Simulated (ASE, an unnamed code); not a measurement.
A thermal frame of composition Mg2Zn, cell Mg32Zn16, brought to this temperature after a much hotter stage, at a temperature that wasn't checked against the liquidus, so perhaps supercooled [in the CHGNet run: it was liquid; mean temperature 654 K (target 670 K); density 2.83 g/cm³, volume +6 % from the start cell's], from MD with the machine-learned potential CHGNet 0.3.0 in ASE at 670 K. The numbers are results of PBE (plane waves, PAW; the unnamed code), not measurements.

```
Item                                              Result
-----------------  -------------------------------------
plane-wave cutoff                                 420 eV
k-points                      one point, (1/4, 1/4, 1/4)
Fermi-Dirac width                               0.086 eV
spin               not polarised; no spin-orbit coupling
```

A check of the k-sampling: on the last frame of the same run a denser mesh moved the PBE forces by 0.056 eV/Å rms, the static pressure by -0.14 GPa and the free energy by -14 meV/atom. CHGNet's forces on these frames are only 0.83 times the DFT ones, so the atoms are displaced more than DFT's own dynamics would at this temperature.

```xyz
48
Lattice="10.2245 0.0000 0.0000 0.0000 10.2245 0.0000 0.0000 0.0000 10.2245" Properties=species:S:1:pos:R:3:forces:R:3 pbc="T T T"
Mg   -2.7375    6.3027    3.4440   0.244  -0.132   0.154
Mg    3.6626    5.1042    7.9350   0.374  -0.253   1.198
Mg    0.4959    5.2077    7.4456   0.351  -0.012   0.010
Mg    7.8609    3.6852    5.8998   0.161  -0.280  -0.385
Mg    5.9029    7.0721    1.1585  -0.074  -0.437  -0.254
Mg   -0.9348    2.0624    1.0524   0.089  -1.315   0.491
Mg    6.4414    1.4135    0.4999  -0.664   0.104  -0.237
Mg    5.0280    2.7268    6.1194  -0.286   0.154  -0.339
Mg    1.9448    2.6937   -1.2144  -0.582   0.401   0.120
Mg   -0.4226    4.2919   -0.0988  -0.443   1.268  -0.744
Mg    9.0375    7.0584    8.7313  -0.446   0.195   0.081
Mg    1.4782    4.1364    2.0004   0.319  -0.047   0.440
Mg    0.0905   10.0974    9.1271  -0.124   0.075   0.190
Mg    3.3529    6.8340    3.0305   0.122  -0.201   0.040
Mg    4.4009   -0.4291    2.0740  -0.164  -0.208   0.514
Mg   -0.5027    0.9381    3.8957   0.283   0.123   0.201
Mg    3.1688   10.5771   -0.2815   0.220  -0.446  -0.342
Mg    2.9499    7.5231    6.4173   0.087   0.464  -0.065
Mg    7.4919    9.4424    1.9712   0.586  -0.069   1.427
Mg    3.1227    2.0505    3.5723   0.698   0.326   1.229
Mg    7.6991    1.9958    8.1487   0.808  -0.870   0.114
Mg    5.5159    8.6067    4.7934   0.002  -0.080   0.023
Mg    1.6628    6.9203   10.3334   0.200  -0.132  -0.261
Mg    0.4665    6.4534    3.9647  -0.167   0.111   0.128
Mg    6.7491    4.5488    8.7198  -0.069   0.699   0.480
Mg    2.7031    0.5425    6.9445  -0.365  -0.104  -0.487
Mg    0.0757    8.5578    6.5171   0.551   0.213  -0.220
Mg    0.4799    9.0470    2.1766  -0.106  -0.436  -0.478
Mg    4.7577    7.7967    8.7033   0.290  -0.014   0.134
Mg    5.5461    0.1733    7.4054  -0.481  -0.114   0.472
Mg    4.6775    4.0696    0.8454  -0.859   0.116  -0.517
Mg    5.2912    4.2321    3.5767  -0.223   0.434   0.672
Zn    7.2861    0.6455    5.2258   0.340  -0.152   0.712
Zn    7.2503    3.9839    1.6154   0.172   0.408  -0.459
Zn    0.0134    1.6419    6.5890  -0.073   0.031   0.473
Zn    8.4697    8.6108    4.6292  -0.039   0.085  -0.459
Zn   -1.1013    6.8086    1.1185  -0.258   0.002   0.542
Zn   -2.9800   -1.2640   -0.4467  -0.218  -0.008  -1.003
Zn    5.8733    5.6544    6.3160  -0.161   0.362  -0.428
Zn    2.6556    5.0538    5.6642  -0.126  -0.658  -1.559
Zn    1.7051    1.1779    1.8354  -0.637  -0.255  -0.916
Zn    4.6798    2.5115   -1.4546  -0.060  -0.191  -0.008
Zn    7.6574    8.9940    7.2003   0.313  -0.146   0.046
Zn    2.0494    9.1384    4.3375   0.057   0.280   0.222
Zn    8.8694    3.5657    3.4051   0.302   0.162  -0.282
Zn    8.5142    6.2072    6.0243   0.027   0.746   0.237
Zn    6.1754    1.6124    3.3232  -0.186   0.227  -0.246
Zn    0.4040    3.8373    5.2120   0.216  -0.428  -0.666
```

```yaml
free energy on this k-sampling (the code's own zero, frozen cores included): -114659.8 eV
static pressure (no kinetic part): -0.38 GPa
rms_force_component: 0.451 eV/Å
largest_force: 1.70 eV/Å on atom 40
```
